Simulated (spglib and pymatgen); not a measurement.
## NdMgPd: a form to analyse

An unreduced description of a crystal follows.

```
NdMgPd
1.0
    6.22162    10.03000    -5.95589
   -6.32471    -4.12275     1.12324
   -1.18281     8.40013    -1.76241
Mg Nd Pd
3 3 3
Direct
  0.43191   0.06567   0.90605
  0.66983   0.06567   0.90605
  0.90775   0.77943   0.90605
  0.58528   0.21904   0.40605
  0.75438   0.97269   0.40605
  0.16983   0.21904   0.40605
  0.00316   0.30359   0.90605
  0.33649   0.30359   0.90605
  0.16983   0.80359   0.40605
```

### Question
Determine the space group and list the independent atoms.

### Answer
Hexagonal, point group -6m2, Pearson symbol hP9; the primitive cell holds 9 atoms. Sites, in one of the equivalent choices of origin:

Space group P-62m (No. 189); a = 7.633 Å, b = 7.633 Å, c = 4.100 Å, α = 90.00°, β = 90.00°, γ = 120.00°

```json
[
 {"atom": "Nd", "site": "3f", "symmetry": "m2m", "x": "0.0000", "y": "0.5846", "z": "0.0000"},
 {"atom": "Mg", "site": "3g", "symmetry": "m2m", "x": "0.7621", "y": "0.7621", "z": "0.5000"},
 {"atom": "Pd", "site": "2d", "symmetry": "-6..", "x": "0.3333", "y": "0.6667", "z": "0.5000"},
 {"atom": "Pd", "site": "1a", "symmetry": "-62m", "x": "0.0000", "y": "0.0000", "z": "0.0000"}
]
```

Coordinates from mp-1205891 of the Materials Project (computed, not measured). By spglib and pymatgen, symprec 0.01 Å.
